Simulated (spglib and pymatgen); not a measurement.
Space group R32, hexagonal axes (No. 155); a = 5.0044 Å, b = 5.0044 Å, c = 27.1936 Å, α = 90.00°, β = 90.00°, γ = 120.00°

```csv
atom,site,symmetry,x,y,z
K,3b,32,0.0000,0.0000,0.5000
Zn,6c,3.,0.0000,0.0000,0.3057
B,3a,32,0.0000,0.0000,0.0000
Cl,6c,3.,0.0000,0.0000,0.2220
O,9d,.2,0.0000,0.2767,0.0000
```

In the conventional cell, repeated periodically, the K atom at (0.0000, 0.0000, 0.5000) of the first cell is removed; no atom relaxes.

### Question
Give the symmetry of the changed crystal and its independent sites.

### Answer
Trigonal, point group 32 (order 6, from 6), Pearson symbol hP26. Sites in one of the equivalent settings:

Space group P321 (No. 150); a = b = 5.0044 Å, c = 27.1936 Å, α = β = 90.00°, γ = 120.00°

```
atom  site  symmetry       x       y       z
----  ----  --------  ------  ------  ------
K       2d       3..  0.3333  0.6667  0.1667
Zn      2d       3..  0.6667  0.3333  0.0276
Zn      2c       3..  0.0000  0.0000  0.3057
B       1a       32.  0.0000  0.0000  0.0000
Cl      2d       3..  0.6667  0.3333  0.1114
Cl      2c       3..  0.0000  0.0000  0.2220
O       3e       .2.  0.0000  0.2767  0.0000
B       2d       3..  0.6667  0.3333  0.3333
O       6g         1  0.9433  0.3333  0.3333
Zn      2d       3..  0.3333  0.6667  0.3609
Cl      2d       3..  0.3333  0.6667  0.4447
```

Coordinates from mp-1078186 of the Materials Project (computed, not measured). Worked out with spglib and pymatgen to 0.01 Å.
